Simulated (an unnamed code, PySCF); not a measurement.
Reaction (SMILES): CC(C)(C)[SiH3] [tert-butylsilane] + 4 [H][H] (H2) → 4 C (CH4) + [SiH4] (SiH4)
Geometries: B3LYP-D3(BJ)/def2-TZVP minima from the unnamed code. Frequencies are from the unnamed code or PySCF.

Property: energy of full hydrogenation (enthalpy at 298 K, with B3LYP-D3(BJ) rigid-rotor harmonic-oscillator terms), in kcal/mol. Cores are frozen in the correlated levels unless marked. Spin-orbit coupling is left out. No relativistic terms. CBS(X,Y): correlation extrapolated as X^-3; Hartree-Fock from the larger set.

Level to compare with: CCSD(T)/CBS(cc-pV(T+d)Z,cc-pV(Q+d)Z) (unnamed code), -44.4 kcal/mol. It is a level with limits of its own, and the differences hold the functionals' basis error too.

Task: Rank these functionals by how close they come to CCSD(T)/CBS(cc-pV(T+d)Z,cc-pV(Q+d)Z), closest first: revPBE/def2-TZVPD (unnamed code); wB97X-V/def2-TZVPD (unnamed code); wB97X/def2-TZVPD (unnamed code).

Result: wB97X-V/def2-TZVPD (range-separated hybrid with VV10, -45.5 kcal/mol, difference -1.1), wB97X/def2-TZVPD (range-separated hybrid, -50.5 kcal/mol, difference -6.1), revPBE/def2-TZVPD (GGA, -52.7 kcal/mol, difference -8.3)
